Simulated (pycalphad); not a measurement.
CALPHAD calculation (pycalphad, COST 507 light-alloy database (1999)), 1 atm. The database dates from 1999; later assessments differ in places, in temperatures and in the compounds included. Amounts are mole fractions of atoms.

**Question.** Give the equilibrium state of Al-22.04Li-7.58Cu (at.%) at 540 K.

**Answer.** ALCULI_T2, fraction 0.661, with 32.0 Li, 11.0 Cu at.%; fcc, fraction 0.327, with 1.8 Li, 0.04 Cu at.%; ALCULI_T1, fraction 0.012, with 25.0 Li, 25.0 Cu at.%.

**Question.** Give the equilibrium state of Al-22.04Li-7.58Cu (at.%) at 840 K.

**Answer.** liquid, fraction 0.790, with 19.4 Li, 6.7 Cu at.%; ALCULI_T2, fraction 0.210, with 32.0 Li, 11.0 Cu at.%.

Database names, with the compositions (at.%) that they take in these runs: ALCULI_T2: Al 57 Li 32 Cu 11; ALCULI_T1: Al 50 Li 25 Cu 25.
